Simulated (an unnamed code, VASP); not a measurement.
# EuZn2P2: VASP beside the unnamed code, part 3 of 3

Wanted: the spread between two codes on one cell, functional and k mesh. The cell is taken from a series of VASP runs on this material, whose earlier steps may have relaxed, scaled or displaced it; both programs get it as it stands.

VASP 6.6.1 and the unnamed code.

So far. Step 6 (unnamed code: single point, PBEsol, DFT+U): The run ends at a pressure of -0.08 GPa, with forces up to 0.0040 eV/Å.

### 8. The unnamed code: band structure, PBEsol, DFT+U, spin-orbit coupling

Level of this step: the unnamed code beside VASP: Kohn-Sham DFT, plane waves, PBEsol, DFT+U, spin-orbit coupling (unnamed code).

A single point gives forces, pressure and levels at one fixed geometry, so differences don't come from the geometry; what else differs is listed under the comparison.

The cell is taken from a series of VASP runs on this material, whose earlier steps may have relaxed, scaled or displaced it; both programs get it as it stands.

Contents of input.yaml:

```yaml
crystal:
  lattice:
    - [4.0311289793, 0.0, 0.0]
    - [-2.0155644897, 3.491060102, 0.0]
    - [0.0, 0.0, 6.8528054717]
  atoms:
    - { symbol: Eu, position: [0.0, 0.0, 0.0], spin: 6.703, spin_axis: [0.0, 0.0, 6.703] }
    - { symbol: Zn, position: [0.66666667, 0.33333333, 0.3670823366], spin: 0.004, spin_axis: [0.0, 0.0, -0.004] }
    - { symbol: Zn, position: [0.33333333, 0.66666667, 0.6329176634], spin: 0.004, spin_axis: [0.0, 0.0, -0.004] }
    - { symbol: P, position: [0.66666667, 0.33333333, 0.7313553641], spin: 0.028, spin_axis: [0.0, 0.0, -0.028] }
    - { symbol: P, position: [0.33333333, 0.66666667, 0.2686446359], spin: 0.028, spin_axis: [0.0, 0.0, -0.028] }
hamiltonian:
  xc: pbesol
  pseudopotentials: { kind: paw_fr }
  hubbard: { sites: [{ species: Eu, l: f, u_eff: 5.0 }] }
magnetization:
  noncollinear: true
  spin_orbit: true
kpoints:
  mp_grid: { grid: [5, 5, 3] }
  band_path:
    path:
      - [0.0, 0.0, 0.0]
      - [0.13333, 0.0, 0.0]
      - [0.3, 0.0, 0.0]
      - [0.46667, 0.0, 0.0]
      - [0.46667, 0.06667, 0.0]
      - [0.41111, 0.17778, 0.0]
      - [0.35556, 0.28889, 0.0]
      - [0.28889, 0.28889, 0.0]
      - [0.17778, 0.17778, 0.0]
      - [0.06667, 0.06667, 0.0]
      - [0.0, 0.0, 0.03333]
      - [0.0, 0.0, 0.2]
      - [0.0, 0.0, 0.36667]
      - [0.0, 0.0, 0.5]
      - [0.16667, 0.0, 0.5]
      - [0.3, 0.0, 0.5]
      - [0.46667, 0.0, 0.5]
      - [0.46667, 0.06667, 0.5]
      - [0.41111, 0.17778, 0.5]
      - [0.35556, 0.28889, 0.5]
      - [0.28889, 0.28889, 0.5]
      - [0.17778, 0.17778, 0.5]
      - [0.06667, 0.06667, 0.5]
      - [0.5, 0.0, 0.46667]
      - [0.5, 0.0, 0.3]
      - [0.5, 0.0, 0.13333]
      - [0.33333, 0.33333, 0.0]
      - [0.33333, 0.33333, 0.16667]
      - [0.33333, 0.33333, 0.33333]
      - [0.33333, 0.33333, 0.5]
    npoints: 1
scf:
  occupations: { method: gaussian, width: 0.05 }
  n_extra_bands: 16
output:
  forces: true
  stress: true
  eigenvalues: true
  write_density: true
  write_potential: true
  elf: true
  volumetric_format: npy
```

Launch:

```console
$ dft run input.yaml --threads 2 --pin off --max-ram 4608MiB --backend cpu --events-out ev --progress --plain --runs-dir out
```

Numbers of over 12 decimals in the logs are rounded to 6 here.

Log:

```text
[...]
k-point 1: bands = [... 47 lower, 9.4551, 9.4885, 9.8453, 9.9330, 10.8056, 10.8783, 12.2449, 12.2690, ... 12 higher]
  k-point 2: bands = [... 47 lower, 9.2092, 9.2308, 9.5961, 9.6845, 11.2710, 11.5642, 12.1351, 12.3718, ... 12 higher]
  k-point 11: bands = [... 47 lower, 8.8988, 9.0159, 9.1705, 9.2413, 11.5720, 11.8891, 12.5925, 12.8892, ... 12 higher]
Occupation matrices written to <dir>
[key lines of the parts left out:]
SCF converged after 16 iterations
Magnetization: |M| = 6.9573 μB,  M = (+0.0000, -0.0000, +6.9573) μB
Free energy (F): -16718.926019 eV
Fermi energy:    10.481613 eV
P = ⅓ Tr σ = -0.1080 GPa (-1.080 kbar)
```

Elapsed: 67 s, on 2 threads of Arm Neoverse V1, shared host; peak memory 0.95 GiB.

### 9. VASP: band structure, PBEsol, DFT+U, spin-orbit coupling

The same cell, functional, mesh and smearing now go to VASP, with its own data sets and cutoff.

Contents of INCAR:

```
SYSTEM = EuZn2P2
PREC = Accurate
ENCUT = 450
EDIFF = 1E-06
NELM = 150
ISMEAR = 0
SIGMA = 0.05
LREAL = .FALSE.
ALGO = Normal
GGA = PS
LNONCOLLINEAR = .TRUE.
MAGMOM = 0 0 6.703 0 0 -0.004 0 0 -0.004 0 0 -0.028 0 0 -0.028
NBANDS = 62
GGA_COMPAT = .FALSE.
LASPH = .TRUE.
LSORBIT = .TRUE.
LORBMOM = .TRUE.
ISYM = -1
LDAU = .TRUE.
LDAUTYPE = 2
LDAUL = 3 -1 -1
LDAUU = 5 0 0
LDAUJ = 0 0 0
LDAUPRINT = 1
LMAXMIX = 6
AMIX = 0.2
BMIX = 1E-04
AMIX_MAG = 0.8
BMIX_MAG = 1E-04
LORBIT = 11
LWAVE = .FALSE.
LCHARG = .FALSE.
KPAR = 4
```

Contents of POSCAR:

```
EuZn2P2
1.0
    4.0311289793      0.0000000000      0.0000000000
   -2.0155644897      3.4910601020      0.0000000000
    0.0000000000      0.0000000000      6.8528054717
Eu Zn P
1 2 2
Direct
    0.0000000000      0.0000000000      0.0000000000
    0.6666666700      0.3333333300      0.3670823366
    0.3333333300      0.6666666700      0.6329176634
    0.6666666700      0.3333333300      0.7313553641
    0.3333333300      0.6666666700      0.2686446359
```

Contents of KPOINTS:

```
Automatic mesh
0
Gamma
5 5 3
0 0 0
```

Contents of KPOINTS_OPT:

```
Line mode
16
Line-mode
Reciprocal
  0.00000000   0.00000000   0.00000000 GAMMA
  0.50000000   0.00000000   0.00000000 M

  0.50000000   0.00000000   0.00000000 M
  0.33333333   0.33333333   0.00000000 K

  0.33333333   0.33333333   0.00000000 K
  0.00000000   0.00000000   0.00000000 GAMMA

  0.00000000   0.00000000   0.00000000 GAMMA
  0.00000000   0.00000000   0.50000000 A

  0.00000000   0.00000000   0.50000000 A
  0.50000000   0.00000000   0.50000000 L

  0.50000000   0.00000000   0.50000000 L
  0.33333333   0.33333333   0.50000000 H

  0.33333333   0.33333333   0.50000000 H
  0.00000000   0.00000000   0.50000000 A

  0.50000000   0.00000000   0.50000000 L
  0.50000000   0.00000000   0.00000000 M

  0.33333333   0.33333333   0.00000000 K
  0.33333333   0.33333333   0.50000000 H
```

Potentials, in the order of the species: Eu, Zn and P (PBE family, release 64).

Launch:

```console
$ mpirun -np 4 vasp_ncl
```

Log:

```text
[... set-up lines as in an earlier step ...]
 entering main loop
       N       E                     dE             d eps       ncg     rms          rms(c)
DAV:   1     0.404745946620E+03    0.40475E+03   -0.18705E+04 13648   0.533E+03
DAV:   2     0.889611396838E+02   -0.31578E+03   -0.29097E+03 12242   0.653E+02
DAV:   3    -0.110729281682E+02   -0.10003E+03   -0.96012E+02 12536   0.266E+02
DAV:   4    -0.237351119004E+02   -0.12662E+02   -0.12504E+02 15474   0.987E+01
[...]
DAV:  25    -0.299006824076E+02   -0.41179E-06   -0.30283E-05 11652   0.368E-02    0.996E-03
DAV:  26    -0.299006817096E+02    0.69800E-06   -0.15836E-05 11416   0.304E-02    0.662E-03
DAV:  27    -0.299006819255E+02   -0.21592E-06   -0.70012E-06 11080   0.231E-02
   1 F= -.29900682E+02 E0= -.29900194E+02  d E =-.975173E-03  mag=     0.0078    -0.0007     6.9615
 Start KPOINTS_OPT (optional k-point list driver)
k-point batch [1-75\144]
       N       E                     dE             ncg
DAV:   1     0.195368686661E+05   -0.33797E+05    13910
DAV:   2    -0.758498425657E+04   -0.27122E+05    14044
DAV:   3    -0.140311963281E+05   -0.64462E+04    15666
DAV:   4    -0.147173792112E+05   -0.68618E+03    18192
[...]
DAV:  21    -0.148824862219E+05   -0.24743E-05     6674
DAV:  22    -0.148824862233E+05   -0.13247E-05     6328
DAV:  23    -0.148824862242E+05   -0.94336E-06     6156
k-point batch [76-144\144]
       N       E                     dE             ncg
DAV:   1     0.212747919941E+05   -0.76701E+05    12904
DAV:   2    -0.335958819235E+04   -0.24634E+05    12916
DAV:   3    -0.901244188085E+04   -0.56529E+04    14056
DAV:   4    -0.960040885773E+04   -0.58797E+03    16880
[...]
DAV:  21    -0.974654055308E+04   -0.25821E-05     6432
DAV:  22    -0.974654055443E+04   -0.13435E-05     5868
DAV:  23    -0.974654055535E+04   -0.92367E-06     5942
```

From OUTCAR (step 9):

```text
  Total        0.0082682      0.0081773     -0.0551182     -0.0001035     -0.0000250      0.0000563
  in kB        0.1373630      0.1358531     -0.9156996     -0.0017189     -0.0004160      0.0009352
  external PRESSURE =      -0.2141612 kB  Pullay stress =       0.0000000 kB

 POSITION                                       TOTAL-FORCE (eV/Angst)
 -----------------------------------------------------------------------------------
      0.00000      0.00000      0.00000         0.000003     -0.000013      0.000008
      2.01556      1.16369      2.51554         0.000004      0.000001      0.010309
     -0.00000      2.32737      4.33726        -0.000008      0.000008     -0.010310
      2.01556      1.16369      5.01184         0.000002      0.000000      0.011040
     -0.00000      2.32737      1.84097        -0.000001      0.000004     -0.011046
 -----------------------------------------------------------------------------------
    total drift:                                0.000008     -0.000025      0.000011

  FREE ENERGIE OF THE ION-ELECTRON SYSTEM (eV)
  ---------------------------------------------------
  free  energy   TOTEN  =       -29.9006819255 eV

  energy  without entropy=      -29.8997067523  energy(sigma->0) =      -29.90019434

 magnetization (x)
# of ion       s       p       d       f       tot
--------------------------------------------------
    1       -0.000  -0.000   0.000   0.008   0.007
    2       -0.000  -0.000  -0.000   0.000  -0.000
    3       -0.000  -0.000  -0.000   0.000  -0.000
    4       -0.000  -0.000   0.000   0.000  -0.000
    5       -0.000  -0.000   0.000   0.000  -0.000
--------------------------------------------------
tot         -0.000  -0.000   0.000   0.008   0.007

 magnetization (y)
# of ion       s       p       d       f       tot
--------------------------------------------------
    1        0.000   0.000  -0.000  -0.001  -0.001
    2        0.000  -0.000   0.000   0.000  -0.000
    3        0.000   0.000  -0.000   0.000  -0.000
    4       -0.000   0.000   0.000   0.000   0.000
    5        0.000  -0.000   0.000   0.000  -0.000
--------------------------------------------------
tot          0.000   0.000  -0.000  -0.001  -0.001

 magnetization (z)
# of ion       s       p       d       f       tot
--------------------------------------------------
    1       -0.011  -0.094   0.065   6.709   6.669
    2       -0.001  -0.002  -0.000   0.000  -0.004
    3       -0.001  -0.002  -0.000   0.000  -0.004
    4       -0.005  -0.022   0.000   0.000  -0.027
    5       -0.005  -0.022   0.000   0.000  -0.027
--------------------------------------------------
tot         -0.024  -0.141   0.064   6.709   6.608

[... 1 part as in an earlier step ...]

[... 2 further parts left out ...]
[key lines of the parts left out:]
E-fermi :   4.5429
```

DFT+U on an f shell has many metastable occupations, and no search among them was made.

### 10. Side by side

What differs besides the data sets and the points named for the pairs above, as far as they apply: spin-orbit coupling enters by fully relativistic files in the unnamed code and inside the spheres in VASP; non-collinear GGA is multicollinear in the unnamed code and locally collinear in VASP. Total energies have different zeros and are not compared.

The two programs side by side:

```tsv
quantity	unnamed code	VASP	difference
pressure (GPa)	-0.11	-0.02	-0.09
pressure without the unnamed code's Pulay correction (GPa)	-0.19	-0.02	-0.17
moment on Eu1, size (μB)	6.45	6.67	-0.22
```

At this near-relaxed geometry the largest component of a force difference is 8 meV/Å. Levels from 3 eV below to 2 eV above the Fermi level differ by 165 meV r.m.s. and 582 meV at most; each VASP level is matched to the nearest of the unnamed code, which flatters the figure a little. The unnamed code's pressure holds a Pulay correction of 0.08 GPa; VASP's holds none.

### 11. Summary of results

```
difference in total moment (band structure, PBEsol, DFT+U)                                            : 0 μB
difference in total moment (single point, PBEsol, DFT+U)                                              : 0 μB
r.m.s. difference of levels near the Fermi level (band structure, PBEsol, DFT+U, spin-orbit coupling) : 165 meV
```

In words: The r.m.s. difference of levels near the Fermi level is 165 meV (band structure, PBEsol, DFT+U, spin-orbit coupling). How closely two codes agree says nothing of how well the functional describes the real material.

[Lines on the potential files, build, host, timing and source positions are cut from VASP's logs without a mark.]

[Logs are printed without paths, hosts, clocks, repeated set-up lines and the standing remarks that a program may print on its own settings, such as how far it seeks lower states.]

[Hosts, paths, dates, database ids (printed as entryN), source tags and the programs' standing remarks are cut or masked in the printed files.]
